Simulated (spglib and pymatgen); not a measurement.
Space group Pm-3m (No. 221); a = b = c = 3.6515 Å, α = β = γ = 90.00°

```csv
atom,site,symmetry,x,y,z
Mn,3c,4/mm.m,0.0000,0.5000,0.5000
Ge,1a,m-3m,0.0000,0.0000,0.0000
```

In the conventional cell, repeated periodically, the Mn atom at (0.0000, 0.5000, 0.5000) of the first cell is replaced by Sc; no atom relaxes.

Which space group has the crystal after this change?

Tetragonal, point group 4/mmm (order 16, from 48), Pearson symbol tP4. Geometry alone; nothing is said of energy. Sites in one of the equivalent settings:

Space group P4/mmm (No. 123); a = b = c = 3.6515 Å, α = β = γ = 90.00°

```json
[
 {"atom": "Sc", "site": "1c", "symmetry": "4/mmm", "x": "0.5000", "y": "0.5000", "z": "0.0000"},
 {"atom": "Mn", "site": "2e", "symmetry": "mmm.", "x": "0.0000", "y": "0.5000", "z": "0.5000"},
 {"atom": "Ge", "site": "1a", "symmetry": "4/mmm", "x": "0.0000", "y": "0.0000", "z": "0.0000"}
]
```

Coordinates from mp-20139 of the Materials Project (computed, not measured). Worked out with spglib and pymatgen to 0.01 Å.
